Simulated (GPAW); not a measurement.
```
CELL_PARAMETERS angstrom
      3.58483    -4.98205     0.00000
      3.58483     4.98205     0.00000
     -0.00199     0.00000     3.67160
ATOMIC_POSITIONS crystal
  Sr 0.50063 0.02260 0.99191
  Sr 0.01289 0.50479 0.01435
  Au 0.00292 0.99796 0.51409
  Au 0.50713 0.50055 0.48735
  O  0.68893 0.28408 0.47048
  O  0.30783 0.71523 0.51589
  O  0.72707 0.73102 0.80805
  O  0.25261 0.24378 0.19789
```

Method: PBEsol, GPAW PAW datasets PBEsol (made by gpaw-setup) (plane waves; GPAW).

The set-up and first iterations of a GPAW log for SrAuO₂ (P1, 8 atoms in the cell):

```
Input parameters:
  convergence: {bands: -4,
                density: 1e-05}
  kpts: [3 3 5]
  maxiter: 100
  mode: {ecut: 950,
         name: pw}
  nbands: -6
  occupations: {name: fermi-dirac,
                width: 0.0}
  symmetry: {symmorphic: False,
             tolerance: 0.0005}
  xc: PBEsol

species:
  Sr:
    name: Strontium
    Z: 38.0
    valence: 10
    core: 28
    charge: 0.0
    file: Sr.PBEsol.gz

    # Using partial waves for Sr as LCAO basis

  Au:
    name: Gold
    Z: 79.0
    valence: 11
    core: 68
    charge: 0.0
    file: Au.PBEsol.gz

    # Using partial waves for Au as LCAO basis

  O:
    name: Oxygen
    Z: 8.0
    valence: 6
    core: 2
    charge: 0.0
    file: O.PBEsol.gz

    # Using partial waves for O as LCAO basis

Reference energy: -1213936.350481  # eV

Spin-paired calculation

Convergence criteria:
 Maximum [total energy] change in last 3 cyles: 0.0005 eV / valence electron
   [... lines left out ...]
  External potential:
    NoExternalPotential

XC parameters: PBEsol with 2 nearest neighbor stencil

Number of atoms: 8
Number of atomic orbitals: 44
Number of bands in calculation: 39
Number of valence electrons: 66
Bands to converge: 35

Density initialized from atomic densities
  39 bands from LCAO basis set

Atomic positions and initial magnetic moments

Positions:
   0 Sr     1.875716   -2.381572   -0.029718    ( 0.0000,  0.0000,  0.0000)
   1 Sr     1.855747    2.450663    0.052676    ( 0.0000,  0.0000,  0.0000)
   2 Au     0.002108   -0.024706    1.887514    ( 0.0000,  0.0000,  0.0000)
   3 Au     3.611402   -0.032817    1.789357    ( 0.0000,  0.0000,  0.0000)
   4 O      3.487131   -2.017005    1.727418    ( 0.0000,  0.0000,  0.0000)
   5 O      3.666455    2.029699    1.894145    ( 0.0000,  0.0000,  0.0000)
   6 O      5.225403    0.019704    2.966850    ( 0.0000,  0.0000,  0.0000)
   7 O      1.779090   -0.043962    0.726554    ( 0.0000,  0.0000,  0.0000)

Unit cell:
           periodic     x           y           z      points  spacing
  1. axis:    yes    3.584835   -4.982055    0.000000    45     0.1293
  2. axis:    yes    3.584835    4.982055    0.000000    45     0.1293
  3. axis:    yes   -0.001987    0.000000    3.671599    27     0.1360

  Lengths:   6.137745   6.137745   3.671600
  Angles:   90.018110  90.018110 108.526234

Effective grid spacing dv^(1/3) = 0.1339
     iter     time        total  log10-change:
                         energy   eigst   dens
iter:   1 --:--:--   -54.464111   +0.44
iter:   2 --:--:--   -51.296097   -0.77  -1.08
iter:   3 --:--:--   -45.355010   -0.52  -1.15
iter:   4 --:--:--   -45.037239   -1.09  -1.37
iter:   5 --:--:--   -44.987419   -1.64  -1.45
iter:   6 --:--:--   -44.891985   -1.46  -1.75
iter:   7 --:--:--   -44.861109   -2.18  -2.13
iter:   8 --:--:--   -44.798962   -2.48  -2.16
iter:   9 --:--:--   -44.799942   -3.87  -2.48
iter:  10 --:--:--   -44.796880c  -3.37  -2.53
iter:  11 --:--:--   -44.797403c  -3.83  -2.79
iter:  12 --:--:--   -44.796765c  -3.88  -2.82
iter:  13 --:--:--   -44.797219c  -4.06  -2.91
iter:  14 --:--:--   -44.797070c  -4.90  -3.00
```

Problem. How does the run end?

Solution. The run converged in 30 iterations. Its thresholds were met; that alone does not show that basis and mesh suffice. It ends on: free energy E − TS (from the program's reference atoms) -44.7967 eV; top of the valence band (on the code's own zero) 5.06 eV; gap on the k-point mesh 1.60 eV; largest force (vector length) 2.148 eV/Å. The log goes on:

```
   [... 5 lines left out ...]
iter:  20 --:--:--   -44.796688c  -6.39  -3.98
iter:  21 --:--:--   -44.796690c  -6.59  -4.10
iter:  22 --:--:--   -44.796687c  -7.15  -4.17
iter:  23 --:--:--   -44.796686c  -6.40  -4.24
iter:  24 --:--:--   -44.796685c  -7.52c -4.64
iter:  25 --:--:--   -44.796685c  -8.40c -4.84
iter:  26 --:--:--   -44.796685c  -8.21c -4.90
iter:  27 --:--:--   -44.796685c  -8.82c -4.89
iter:  28 --:--:--   -44.796685c  -9.01c -4.91
iter:  29 --:--:--   -44.796685c  -9.05c -4.99
iter:  30 --:--:--   -44.796685c  -8.74c -5.04c
Converged after 30 iterations.

Dipole moment: (-4.661436, -0.863027, -0.436582) |e|*Ang

Energy contributions relative to reference atoms: (reference = -1213936.350481)

Kinetic:         -1.327031
Potential:       -2.500308
External:        +0.000000
XC:             -41.781834
Entropy (-ST):   +0.000000
Local:           +0.812489
SIC:             +0.000000
--------------------------
Free energy:    -44.796685
Extrapolated:   -44.796685

Showing only first 2 kpts
 Kpt  Band  Eigenvalues  Occupancy
  0    31      4.37469    2.00000
  0    32      4.65110    2.00000
  0    33      6.75252    0.00000
  0    34      7.89647    0.00000

  1    31      4.52481    2.00000
  1    32      4.81119    2.00000
  1    33      6.89678    0.00000
  1    34      7.97546    0.00000

Fermi level: 5.85616

Gap: 1.595 eV
Transition (v -> c):
  (s=0, k=2, n=32, [0.00, 0.00, 0.40]) -> (s=0, k=11, n=33, [0.33, -0.33, 0.20])
Direct/indirect transitions are different
   [... lines left out ...]
Direct gap: 1.692 eV
   [... lines left out ...]
  1 Sr    0.08366    0.00919   -0.05276
  2 Au   -0.63006    0.07403    0.07326
  3 Au   -1.08719    1.49476   -0.13908
  4 O     0.92787   -1.15607    0.39359
  5 O    -0.50572    0.08266   -0.34185
  6 O     2.06005   -0.44028   -0.42150
  7 O    -0.26666    0.52501    0.74357

Stress tensor:
     0.040491     0.002034    -0.020907
     0.002034     0.004530     0.000811
    -0.020907     0.000811     0.021675
Stress (GPa, Voigt): [ 6.4874  0.7257  3.4727  0.13   -3.3497  0.3259]
```

For comparison: a first run (DFT LDA (Perdew-Wang 92), plane waves, GPAW PAW datasets LDA (gpaw-data 1.0.1)) was changed to give this one (xc: LDA → PBEsol; potentials: GPAW PAW datasets PBEsol (made by gpaw-setup)), and from it to this one the largest force goes from 2.134 to 2.148 eV/Å and the gap on the mesh goes from 1.560 to 1.595 eV.

The starting cell comes from a database of computed structures (which also holds hypothetical and non-ambient phases and stackings), without a prior relaxation at this level. Its atoms were displaced at random from the sites of space group no. 12. Spin-orbit coupling is off. Forces in this geometry exceed 1 eV/Å.

The run was DFT PBEsol, plane waves, GPAW PAW datasets PBEsol (made by gpaw-setup). Main settings of its input:

* **mode**: pw
* **ecut**: 950 eV
* **xc**: PBEsol
* **kpts**: 3 3 5
* **mesh shift (steps)**: 0 0 0
* **occupations.name**: fermi-dirac
* **occupations.width**: 0 eV
* **nbands**: -6
* **convergence.density**: 1e-05 e/electron
* **convergence.bands**: -4
* **symmetry.symmorphic**: false
* **symmetry.tolerance**: 0.0005
